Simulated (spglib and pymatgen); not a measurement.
F₂ in C2/m

```cif
data_F8
_chemical_formula_sum 'F8'
_space_group_name_H-M_alt 'C2/m'
_space_group_IT_number 12
_space_group_name_Hall '-C 2y'
_cell_length_a 5.30099
_cell_length_b 3.03464
_cell_length_c 7.04733
_cell_angle_alpha 90.000
_cell_angle_beta 107.366
_cell_angle_gamma 90.000
loop_
_atom_site_label
_atom_site_type_symbol
_atom_site_symmetry_multiplicity
_atom_site_Wyckoff_symbol
_atom_site_fract_x
_atom_site_fract_y
_atom_site_fract_z
_atom_site_occupancy
F1 F 4 i 0.00450 0.50000 0.40085 1
F2 F 4 i 0.08536 0.00000 0.09860 1
```

Q: Do the factor-group analysis of the Γ-point phonons.

A: Point group 2/m, 4 atoms in the primitive cell, 12 modes. Γ = 4Ag + 2Bg + 2Au + 4Bu. Acoustic: Au + 2Bu. IR active: Au + 2Bu. Raman active: 4Ag + 2Bg. Silent: none. (Labels as in phonopy's character tables, standard setting.)

Structure: Materials Project mp-561367, relaxed with DFT. By spglib and pymatgen, symprec 0.01 Å.
